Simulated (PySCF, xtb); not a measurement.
GeH8N2Si, SMILES [SiH2]([NH][GeH3])N.

GFN2-xTB (xtb) at its own geometry gives an orbital gap of 5.82 eV and a dipole moment of 1.37 D.

Geometry optimised at r2SCAN-D4/def2-SVP. This is a generated structure with no PubChem entry under its InChIKey; it may be hypothetical. Other conformers were not sampled.

**Question.** What does HF/def2-TZVP (PySCF) give? (Estimate from the structure and the level; the computed values follow.)

**Answer.** gap 13.82 eV (levels -10.46 and 3.36 eV), dipole 1.07 D.
